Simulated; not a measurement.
# Ba2Ge (model cell, started as cuprite): from the cell to its phonons

Wanted: phonon frequencies of Ba2Ge (model cell, started as cuprite) and what follows from them.

Main program and level: unnamed code; DFT PBEsol, scalar-relativistic, plane waves, PAW.

The structure was built from a prototype and need not be the compound's stable phase.

**1. Set-up**

The structure is cubic, space group Pn-3m (No. 224). Conventional cell: a = 6.808 Å, b = 6.808 Å, c = 6.808 Å, α = 90.00°, β = 90.00°, γ = 90.00°. Nearest to Ge lie 4 Ba at 2.95 Å. Nearest to Ba lie 2 Ge at 2.95 Å. Farther neighbours are not listed.

**2. Relaxation**

Harmonic phonons are second derivatives at a point where the forces vanish, and they are wanted at zero stress, so atoms and cell are relaxed first.

The input, input.yaml:

```yaml
crystal:
  lattice:
    - [6.80811, 0.0, 0.0]
    - [0.0, 6.80811, 0.0]
    - [0.0, 0.0, 6.80811]
  atoms:
    - { symbol: Ge, position: [0.0, 0.0, 0.0] }
    - { symbol: Ge, position: [0.5, 0.5, 0.5] }
    - { symbol: Ba, position: [0.25, 0.25, 0.25] }
    - { symbol: Ba, position: [0.75, 0.75, 0.25] }
    - { symbol: Ba, position: [0.75, 0.25, 0.75] }
    - { symbol: Ba, position: [0.25, 0.75, 0.75] }
kpoints:
  mp_grid: { grid: [6, 6, 6] }
hamiltonian:
  xc: pbesol
scf:
  occupations: { method: gaussian, width: 0.1 }
output:
  forces: true
  stress: true
  eigenvalues: true
  write_density: true
  write_potential: true
  elf: true
  volumetric_format: npy
relax:
  adjacent_minimum: "off"
  f_tol: 0.005
  max_steps: 80
  cell: { stress_tol: 0.05 }
```

Run with:

```
dft run input.yaml --threads 8 --pin off --max-ram 14336MiB --backend cpu --events-out ev --progress --plain --runs-dir out
```

Numbers of over 12 decimals in the logs are rounded to 6 here.

The log of the run:

```text
Engine: dft, aarch64-unknown-linux-gnu
Pseudopotentials: kind: paw
Pseudopotential: Ge, paw, valence charge 14, recommended cutoff 420 eV (normal), Ge.paw
Pseudopotential: Ba, paw, valence charge 10, recommended cutoff 420 eV (normal), Ba.paw
Functional definition: PBEsol
  exchange = pbesol_x
  correlation = pbesol_c
Crystal: 6 atoms, lattice volume = 315.558 Å³
Basis set: ecut = 420 eV, 6187 PW (Γ), exchange–correlation on 96×96×96 points (8 copies of the dense FFT grid, shifted against one another)
Bands: 41, of which v1, the nominal top of the filled ones, is band 34 counted from 1 (33 counted from 0)
Symmetry: 48 space group operations
Space group: Pn-3m (ITA 224), of the structure as read, at distance tolerance 6.8e-5 Å
k-points: 20 of 216
Non-local potential: Ge, projectors of the file, l = 0: 2, l = 1: 2, l = 2: 3, l = 3: 1
Non-local potential: Ba, projectors of the file, l = 0: 3, l = 1: 2, l = 2: 2, l = 3: 2
PAW form: soft (Blöchl's): semilocal exchange-correlation on the pseudo side does not see the compensation charge
PAW frozen core: Ge, regenerated for the run's functional, and the local potential with it (the file was generated under x = pbe(κ = 0.804, μ = 0.219515), c = pbe(β = 0.066725))
PAW frozen core: Ba, regenerated for the run's functional, and the local potential with it (the file was generated under x = pbe(κ = 0.804, μ = 0.219515), c = pbe(β = 0.066725))
PAW one-centre angular grid: Ge, 590 points (default); XC on 64 Gauss nodes
PAW one-centre angular grid: Ba, 194 points (default); XC on 64 Gauss nodes
Initial density: superposition of atomic densities (neutral atoms: chi_scale 0, normalization atom), corrected by the library's trained network
Initial wavefunctions: pseudopotential atomic-orbital guess
Functional: x = pbesol(κ = 0.804, μ = 0.123457), c = pbesol(β = 0.046)
SCF iter   1: F=—  HF=-31956.402286 eV  |F-HF|=—  |Δ(HF+E_count)|=         —  Δρ=2.08e-3  dr2=2.00e-2  ethr=1.77e-3  ⟨swp⟩=10.3  Hψ=4028  notcnv=0
preconditioner: auto → Kerker (q_TF=auto, 2.112 Å⁻¹)  [metal: Δε(μ)=0.018 eV  Ē_g=3.324 eV  σ=0.100 eV  W_gap=0.10  n_scr=56 (ndim 8)  ℏωp=8.4 eV  f_vac=0.000  D(μ)=9.25/eV (n_scr^D=80)]
SCF iter   2: F=—  HF=-31956.396962 eV  |F-HF|=—  |Δ(HF+E_count)|=   5.32e-3  Δρ=1.30e-3  dr2=9.46e-3  ethr=2.94e-5  ⟨swp⟩=2.7  Hψ=1734  notcnv=0
SCF iter   3: F=—  HF=-31956.397033 eV  |F-HF|=—  |Δ(HF+E_count)|=   7.15e-5  Δρ=5.44e-4  dr2=2.06e-3  ethr=1.39e-5  ⟨swp⟩=2.0  Hψ=1472  notcnv=0
SCF iter   4: F=—  HF=-31956.396895 eV  |F-HF|=—  |Δ(HF+E_count)|=   1.38e-4  Δρ=2.89e-4  dr2=6.02e-4  ethr=3.03e-6  ⟨swp⟩=2.0  Hψ=1283  notcnv=0
SCF iter   5: F=—  HF=-31956.396899 eV  |F-HF|=—  |Δ(HF+E_count)|=   3.67e-6  Δρ=9.70e-5  dr2=3.72e-5  ethr=8.86e-7  ⟨swp⟩=2.0  Hψ=1402  notcnv=0
SCF iter   6: F=—  HF=-31956.396905 eV  |F-HF|=—  |Δ(HF+E_count)|=   5.97e-6  Δρ=2.94e-5  dr2=5.08e-6  ethr=5.47e-8  ⟨swp⟩=2.0  Hψ=1395  notcnv=0
SCF iter   7: F=—  HF=-31956.396907 eV  |F-HF|=—  |Δ(HF+E_count)|=   1.76e-6  Δρ=7.33e-6  dr2=3.59e-7  ethr=7.47e-9  ⟨swp⟩=2.0  Hψ=950  notcnv=0
SCF iter   8: F=-31956.396907 eV  HF=-31956.396907 eV  |F-HF|=4.41e-9  |Δ(HF+E_count)|=   9.93e-8  Δρ=2.30e-6  dr2=3.04e-8  ethr=1.47e-10  ⟨swp⟩=14.2  Hψ=6452  notcnv=0
SCF 1 converged in 8 iterations: F = -31956.396907 eV  dr2 = 3.04e-8
  greatest PAW one-centre occupation: 0.998 electrons in one spin orbital (limit 2), on the Ge atom at site 1 (counted from 0), in its partial waves of l = 2
relax step   1: F+E_penalty+E_count = -31956.39690665 eV  Δ(F+E_penalty+E_count) = +0.000e0 eV  max|allowed force component| = 4.337e-19 eV/Å  Δτ_max = 0.0000 Å  P = +2.424 GPa  Ω = 315.558 Å³  (8 SCF iters, dr2 threshold 1.00e-7 eV, accepted)
Crystal: 6 atoms, lattice volume = 351.867 Å³
Basis set: ecut = 420 eV, 6931 PW (Γ), exchange–correlation on 96×96×96 points (8 copies of the dense FFT grid, shifted against one another)
Initial density: handed on by an earlier stage of this run
Initial wavefunctions: those handed on with the density
iter 1 solved again at ethr=4.79e-5 eV; its pass at ethr=3.10e-3 eV (dr2=3.26e-2 eV) is discarded
SCF iter   1: F=—  HF=-31956.687092 eV  |F-HF|=—  |Δ(HF+E_count)|=         —  Δρ=2.44e-3  dr2=3.33e-2  ethr=4.79e-5  ⟨swp⟩=2.0  Hψ=4963  notcnv=0
preconditioner: auto → Kerker (q_TF=auto, 2.074 Å⁻¹)  [metal: Δε(μ)=0.012 eV  Ē_g=3.255 eV  σ=0.100 eV  W_gap=0.07  n_scr=56 (ndim 8)  ℏωp=7.9 eV  f_vac=0.000  D(μ)=7.99/eV (n_scr^D=56)]
SCF iter   2: F=—  HF=-31956.684552 eV  |F-HF|=—  |Δ(HF+E_count)|=   2.54e-3  Δρ=1.55e-3  dr2=1.94e-2  ethr=4.79e-5  ⟨swp⟩=1.1  Hψ=850  notcnv=0
SCF iter   3: F=—  HF=-31956.684377 eV  |F-HF|=—  |Δ(HF+E_count)|=   1.75e-4  Δρ=5.37e-4  dr2=2.58e-3  ethr=2.86e-5  ⟨swp⟩=2.0  Hψ=1419  notcnv=0
SCF iter   4: F=—  HF=-31956.684218 eV  |F-HF|=—  |Δ(HF+E_count)|=   1.59e-4  Δρ=3.18e-4  dr2=4.52e-4  ethr=3.79e-6  ⟨swp⟩=2.0  Hψ=1370  notcnv=0
SCF iter   5: F=—  HF=-31956.684204 eV  |F-HF|=—  |Δ(HF+E_count)|=   1.42e-5  Δρ=7.99e-5  dr2=4.78e-5  ethr=6.65e-7  ⟨swp⟩=2.0  Hψ=1466  notcnv=0
SCF iter   6: F=—  HF=-31956.684224 eV  |F-HF|=—  |Δ(HF+E_count)|=   2.01e-5  Δρ=2.01e-5  dr2=2.96e-6  ethr=7.03e-8  ⟨swp⟩=2.0  Hψ=1473  notcnv=0
SCF iter   7: F=-31956.684225 eV  HF=-31956.684225 eV  |F-HF|=1.45e-7  |Δ(HF+E_count)|=   4.42e-7  Δρ=7.16e-6  dr2=5.07e-7  ethr=8.82e-10  ⟨swp⟩=15.1  Hψ=9403  notcnv=0
SCF 2 converged in 7 iterations: F = -31956.684225 eV  dr2 = 5.07e-7
relax step   2: F+E_penalty+E_count = -31956.68422453 eV  Δ(F+E_penalty+E_count) = -2.873e-1 eV  max|allowed force component| = 5.734e-18 eV/Å  Δτ_max = 0.0000 Å  P = +0.285 GPa  Ω = 351.867 Å³  energy of the carried Pulay correction = -7.591e-4 eV  (7 SCF iters, dr2 threshold 6.00e-7 eV, accepted)
Crystal: 6 atoms, lattice volume = 357.347 Å³
Basis set: ecut = 420 eV, 6979 PW (Γ), exchange–correlation on 96×96×96 points (8 copies of the dense FFT grid, shifted against one another)
iter 1 solved again at ethr=1.02e-6 eV; its pass at ethr=3.10e-3 eV (dr2=6.93e-4 eV) is discarded
SCF iter   1: F=—  HF=-31956.689743 eV  |F-HF|=—  |Δ(HF+E_count)|=         —  Δρ=3.36e-4  dr2=7.05e-4  ethr=1.02e-6  ⟨swp⟩=3.0  Hψ=4938  notcnv=0
preconditioner: auto → Kerker (q_TF=auto, 2.069 Å⁻¹)  [metal: Δε(μ)=0.007 eV  Ē_g=3.248 eV  σ=0.100 eV  W_gap=0.04  n_scr=56 (ndim 8)  ℏωp=7.9 eV  f_vac=0.000  D(μ)=7.88/eV (n_scr^D=56)]
SCF iter   2: F=—  HF=-31956.689678 eV  |F-HF|=—  |Δ(HF+E_count)|=   6.58e-5  Δρ=2.17e-4  dr2=4.11e-4  ethr=1.02e-6  ⟨swp⟩=1.1  Hψ=888  notcnv=0
SCF iter   3: F=—  HF=-31956.689652 eV  |F-HF|=—  |Δ(HF+E_count)|=   2.55e-5  Δρ=6.89e-5  dr2=4.63e-5  ethr=6.05e-7  ⟨swp⟩=2.0  Hψ=1424  notcnv=0
SCF iter   4: F=—  HF=-31956.689643 eV  |F-HF|=—  |Δ(HF+E_count)|=   8.68e-6  Δρ=4.29e-5  dr2=8.32e-6  ethr=6.81e-8  ⟨swp⟩=2.0  Hψ=1357  notcnv=0
SCF iter   5: F=—  HF=-31956.689644 eV  |F-HF|=—  |Δ(HF+E_count)|=   1.91e-7  Δρ=1.09e-5  dr2=8.07e-7  ethr=1.22e-8  ⟨swp⟩=2.0  Hψ=1425  notcnv=0
SCF iter   6: F=-31956.689644 eV  HF=-31956.689644 eV  |F-HF|=3.84e-8  |Δ(HF+E_count)|=   3.51e-7  Δρ=3.35e-6  dr2=7.76e-8  ethr=2.99e-10  ⟨swp⟩=13.9  Hψ=8588  notcnv=0
SCF 3 converged in 6 iterations: F = -31956.689644 eV  dr2 = 7.76e-8
relax step   3: F+E_penalty+E_count = -31956.68964396 eV  Δ(F+E_penalty+E_count) = -5.419e-3 eV  max|allowed force component| = 6.650e-18 eV/Å  Δτ_max = 0.0000 Å  P = +0.041 GPa  Ω = 357.347 Å³  energy of the carried Pulay correction = -8.666e-4 eV  (6 SCF iters, dr2 threshold 2.03e-7 eV, accepted)
[...]
relax step   4: F+E_penalty+E_count = -31956.69123605 eV  Δ(F+E_penalty+E_count) = -1.592e-3 eV  max|allowed force component| = 6.939e-18 eV/Å  Δτ_max = 0.0000 Å  P = +0.051 GPa  Ω = 357.347 Å³  stress off target by 5.06e-2 GPa  SCF on the basis re-selected at this cell (its energy is not comparable with the rows above)  (10 SCF iters)
[...]
relax step   5: F+E_penalty+E_count = -31956.69140288 eV  Δ(F+E_penalty+E_count) = -1.668e-4 eV  max|allowed force component| = 5.590e-18 eV/Å  Δτ_max = 0.0000 Å  P = +0.002 GPa  Ω = 358.503 Å³  energy of the carried Pulay correction = -2.272e-5 eV  (6 SCF iters, dr2 threshold 6.41e-9 eV, accepted)
iter 1 solved again at ethr=2.40e-7 eV; its pass at ethr=3.10e-3 eV (dr2=1.63e-4 eV) is discarded
SCF iter   1: F=—  HF=-31956.691249 eV  |F-HF|=—  |Δ(HF+E_count)|=         —  Δρ=1.92e-6  dr2=6.75e-9  ethr=2.40e-7  ⟨swp⟩=3.7  Hψ=6622  notcnv=0
eigensolver tolerance schedule: the retry pair's looser diagonalisation over-reported the residual by 24129.70 of it (diagonalisation noise at an unbounded share of the residual, at the tolerance the schedule requests for it); recorded, not acted on — ethr = c·dr2/N_el stays at c = 1.0e-1
preconditioner: auto → Kerker (q_TF=auto, 2.068 Å⁻¹)  [metal: Δε(μ)=0.006 eV  Ē_g=3.246 eV  σ=0.100 eV  W_gap=0.03  n_scr=56 (ndim 8)  ℏωp=7.8 eV  f_vac=0.000  D(μ)=7.86/eV (n_scr^D=56)]
SCF iter   2: F=—  HF=-31956.691424 eV  |F-HF|=—  |Δ(HF+E_count)|=   1.75e-4  Δρ=1.12e-6  dr2=2.34e-9  ethr=9.93e-12  ⟨swp⟩=4.0  Hψ=2148  notcnv=0
SCF iter   3: F=—  HF=-31956.691424 eV  |F-HF|=—  |Δ(HF+E_count)|=   2.15e-8  Δρ=5.64e-7  dr2=1.03e-9  ethr=3.44e-12  ⟨swp⟩=1.0  Hψ=820  notcnv=0
SCF iter   4: F=—  HF=-31956.691424 eV  |F-HF|=—  |Δ(HF+E_count)|=   4.95e-9  Δρ=1.90e-7  dr2=2.16e-10  ethr=1.52e-12  ⟨swp⟩=2.8  Hψ=1342  notcnv=0
SCF iter   5: F=-31956.691424 eV  HF=-31956.691424 eV  |F-HF|=5.09e-11  |Δ(HF+E_count)|=  5.09e-11  Δρ=7.56e-8  dr2=4.55e-11  ethr=1.00e-12  ⟨swp⟩=8.1  Hψ=4903  notcnv=0
SCF 6 converged in 5 iterations: F = -31956.691424 eV  dr2 = 4.55e-11
relax step   6: F+E_penalty+E_count = -31956.69142403 eV  Δ(F+E_penalty+E_count) = -2.115e-5 eV  max|allowed force component| = 4.722e-18 eV/Å  Δτ_max = 0.0000 Å  P = +0.002 GPa  Ω = 358.503 Å³  stress off target by 1.91e-3 GPa  SCF on the basis re-selected at this cell (its energy is not comparable with the rows above)  (5 SCF iters)
basis re-selected at this cell: Δ(F+E_penalty+E_count) = -2.115e-5 eV, ΔP = -0.000 GPa vs the last step (what re-selecting the basis moved, of the pressure what is left beyond the Pulay correction that the steps carried, after the strain that the cell walked since its last selection, with what the two solves' SCF thresholds leave and, on support functions, any second-order correction that the steps lacked; it is no m [...]
SCF converged after 5 iterations
Free energy (F): -31956.691424 eV
Harris-Foulkes:  -31956.691424 eV  (|F-HF|=5.09e-11)
Internal energy: -31956.652107 eV  (E = F + TS)
E sigma→0 (E₀):  -31956.671765 eV
Entropy (-TS):   -0.039317 eV (-6.553 meV/atom)
Fermi energy:    4.386271 eV
--- Per-component energies (eV) ---
  E_band       = -770.223012
  E_kinetic    = 891.197954
  E_local      = -8364.890229  (includes V_loc(G=0)·N_el)
  E_nonlocal   = 1068.773866
  E_hartree    = 3531.804868
  E_xc         = -811.239004
  E_vxc        = -663.431105  (∫ρ·V_xc dr)
  E_paw        = -24515.049727  (= ΣΔE_a)
  E_vpaw       = -765.483516  (= ΣTr[D̂ρ^β])
  E_aug_tail   = 0.000605  (compensation charges beyond the density's cutoff)
  E_ewald      = -3759.692046
  E_core_change = 2.441605  (= ΣΔE_core)
  E_smearing   = -0.039317  (= −TS)
  E_closure    = -0.000000  (closes the sum)
  Σ components = -31956.691424   (vs F -31956.691424, Δ=0.00e0)
--- Forces (eV/Å), atoms counted from 1 ---
  atom   1  Ge     0.00000000    -0.00000000    -0.00000000
  atom   2  Ge    -0.00000000     0.00000000     0.00000000
  atom   3  Ba    -0.00000000    -0.00000000     0.00000000
  atom   4  Ba    -0.00000000    -0.00000000    -0.00000000
  atom   5  Ba     0.00000000    -0.00000000    -0.00000000
  atom   6  Ba     0.00000000    -0.00000000    -0.00000000
  max |Σ_I F_I| component: 2.89e-19 eV/Å
--- Stress (GPa, compression-positive) ---
        0.001909      -0.000000      -0.000000
       -0.000000       0.001909      -0.000000
       -0.000000      -0.000000       0.001909
  P = ⅓ Tr σ = 0.0019 GPa (0.019 kbar)
--- Band table (eV; the first three rows and the last of 20) ---
  k-point 0: bands = [... 30 lower, 2.8544, 3.0862, 4.8316, 4.8316, 5.0560, 5.0560, 5.0560, 5.3001, ... 3 higher]
  k-point 1: bands = [... 30 lower, 2.9476, 3.1470, 4.6397, 4.6917, 4.6917, 4.8803, 5.1961, 5.3000, ... 3 higher]
  k-point 2: bands = [... 30 lower, 3.2121, 3.2799, 4.1807, 4.1807, 4.4645, 4.8475, 5.0222, 5.5063, ... 3 higher]
  k-point 19: bands = [... 30 lower, 2.9628, 4.1952, 4.1952, 4.1952, 4.6162, 4.6162, 4.6162, 5.9874, ... 3 higher]
--- Relaxed structure (4 steps of the walk, 4 accepted, 2 SCFs on fresh bases) ---
  F+E_penalty+E_count = -31956.69142403 eV   max|allowed force component| = 4.722e-18 eV/Å   (the final SCF, on the basis selected at the relaxed cell)
  cell:  # Å, volume = 358.5030 Å³
    - [7.103913, 0, 0]
    - [0, 7.103913, 0.0]
    - [0, 0, 7.103913]
  atoms:
    - { symbol: Ge, position: [0, 0, 0] }
    - { symbol: Ge, position: [0.500000, 0.500000, 0.500000] }
    - { symbol: Ba, position: [0.250000, 0.250000, 0.250000] }
    - { symbol: Ba, position: [0.75, 0.75, 0.250000] }
    - { symbol: Ba, position: [0.75, 0.250000, 0.75] }
    - { symbol: Ba, position: [0.250000, 0.75, 0.75] }
```

It took 14 s on 8 threads of Arm Neoverse V2, shared host; peak memory 1.2 GiB; 1.8 min of CPU time.

Step by step:

| step | energy less that of the first step (eV) | largest force component (eV/Å) | pressure (GPa) | volume (Å³) |
| --- | --- | --- | --- | --- |
| 1 | 0.0000 | 0.0000 | 2.42 | 315.56 |
| 2 | -0.2873 | 0.0000 | 0.29 | 351.87 |
| 3 | -0.2927 | 0.0000 | 0.04 | 357.35 |
| 4* | -0.2943 | 0.0000 | 0.05 | 357.35 |
| 5 | -0.2945 | 0.0000 | 0.00 | 358.50 |
| 6* | -0.2945 | 0.0000 | 0.00 | 358.50 |

Relaxation steps marked * repeat the geometry before them on a plane-wave basis chosen anew for their cell, so energy and pressure can jump there.

Forces are held to the 48 operations that the run works with; a distortion that breaks them can't arise in this run.

| conventional cell, symmetrised | before | after | change |
| --- | --- | --- | --- |
| a (Å) | 6.808 | 7.104 | +4.3 % |
| b (Å) | 6.808 | 7.104 | +4.3 % |
| c (Å) | 6.808 | 7.104 | +4.3 % |
| volume (Å³/atom) | 52.59 | 59.75 | +13.6 % |

Final coordinates:

```cif
data_structure
_symmetry_space_group_name_H-M 'P 1'
_symmetry_Int_Tables_number 1
_cell_length_a 7.1039
_cell_length_b 7.1039
_cell_length_c 7.1039
_cell_angle_alpha 90.000
_cell_angle_beta 90.000
_cell_angle_gamma 90.000
_cell_volume 358.50
loop_
_atom_site_label
_atom_site_type_symbol
_atom_site_fract_x
_atom_site_fract_y
_atom_site_fract_z
_atom_site_occupancy
Ge1 Ge 0.00000 0.00000 0.00000 1
Ge2 Ge 0.50000 0.50000 0.50000 1
Ba3 Ba 0.25000 0.25000 0.25000 1
Ba4 Ba 0.75000 0.75000 0.25000 1
Ba5 Ba 0.75000 0.25000 0.75000 1
Ba6 Ba 0.25000 0.75000 0.75000 1
```

Numbers from this step:

* pressure: 0.001909 GPa
* volume per atom: 59.75 Å³
* gap on the k-mesh: 0 eV

Electrostatic potential energy in the ac plane at fractional y = 0.250, with atoms of Ba within 0.2 Å of it. With pseudopotentials it is smooth inside the atoms' cores, unlike the true potential.

Ten even steps from '_' (-40 eV) to '@' (9 eV), each cell a mean:
```
@@@@@@@@@@@@@@@@@@@@@@@@%%%%%%%%%%@@@@@@
@@@@@@@@@@@@@@@@@@@@@@%%%%##****##%%%%@@
@@@@@@@@@@@@@@@@@@@@@@%%##==::::--**%%@@
@@@@@@@@@@@@@@@@@@@@@@%%++::____..--##%%
@@@@@@@@@@@@@@@@@@@@%%##==..______::**%%
@@@@@@@@@@@@@@@@@@@@@@##==..______::**%%
@@@@@@@@@@@@@@@@@@@@@@%%**--....::==##%%
@@@@@@@@@@@@@@@@@@@@@@@@%%**====++##%%%%
@@@@@@@@@@@@@@@@@@@@@@@@@@%%####%%%%%%@@
@@@@@@@@@@@@@@@@@@@@@@@@@@@@@@%%@@@@@@@@
@@@@%%%%%%%%%%@@@@@@@@@@@@@@@@@@@@@@@@@@
@@%%%%##****##%%%%@@@@@@@@@@@@@@@@@@@@@@
@@%%##==::::--**%%@@@@@@@@@@@@@@@@@@@@@@
@@%%++::____..--##%%@@@@@@@@@@@@@@@@@@@@
%%##==..______::**%%@@@@@@@@@@@@@@@@@@@@
@@##==..______::**%%@@@@@@@@@@@@@@@@@@@@
@@%%**--....::==##%%@@@@@@@@@@@@@@@@@@@@
@@@@%%**====++##%%%%@@@@@@@@@@@@@@@@@@@@
@@@@@@%%####%%%%%%@@@@@@@@@@@@@@@@@@@@@@
@@@@@@@@@@%%@@@@@@@@@@@@@@@@@@@@@@@@@@@@
```
Columns run along a (7.1 Å; values clipped at the 3rd and 97th percentile), rows up along c (7.1 Å). Atoms in or near the plane, at fractional coordinates: Ba at (0.25, 0.25), Ba at (0.75, 0.75).

ELF in the ac plane at fractional y = 0.250, with atoms of Ba within 0.2 Å of it. It is the smooth field of the valence electrons, not physical close to the nuclei.

Ten even steps from '0' (0.02) to '9' (0.85), each cell a mean:
```
66531000000001221124
46643211100036886312
24553322100279999731
13443222100499648961
01333223200598104982
01222333310499316982
00222345431279989961
00122345652137999730
00001134665212454200
00000012466521000000
00012211246653100000
00368863124664321110
02799997312455332210
04996489611344322210
05981049820133322320
04993169820122233331
12799899610022234543
21379997300012234565
52124542000000113466
65210000000000001246
```
Columns run along a (7.1 Å), rows up along c (7.1 Å). Atoms in or near the plane, at fractional coordinates: Ba at (0.25, 0.25), Ba at (0.75, 0.75).

Valence density in the ac plane at fractional y = 0.250, with atoms of Ba within 0.2 Å of it. It is the smooth field of the valence electrons, not physical close to the nuclei.

Ten even steps from '_' (0.0 e/Å³) to '@' (1.3 e/Å³), each cell a mean:
```
________________________________________
__________________________..----::..____
________________________::++%%@@##==..__
______________________..==@@@@%%@@##::__
______________________..**@@++::%%@@--__
______________________..++@@##++@@%%--__
______________________..--##@@@@@@++..__
________________________..--++**==::____
__________________________........______
________________________________________
________________________________________
______..----::..________________________
____::++%%@@##==..______________________
__..==@@@@%%@@##::______________________
__..**@@++::%%@@--______________________
__..++@@##++@@%%--______________________
__..--##@@@@@@++..______________________
____..--++**==::________________________
______........__________________________
________________________________________
```
Columns run along a (7.1 Å), rows up along c (7.1 Å). Atoms in or near the plane, at fractional coordinates: Ba at (0.25, 0.25), Ba at (0.75, 0.75).

In this step the volume went from 52.59 to 59.75 Å³/atom.

[end of part 1 of 3]

[Logs are printed without paths, hosts, clocks, repeated set-up lines and the standing remarks that a program may print on its own settings, such as how far it seeks lower states.]

[Hosts, paths, dates, database ids (printed as entryN), source tags and the programs' standing remarks are cut or masked in the printed files.]
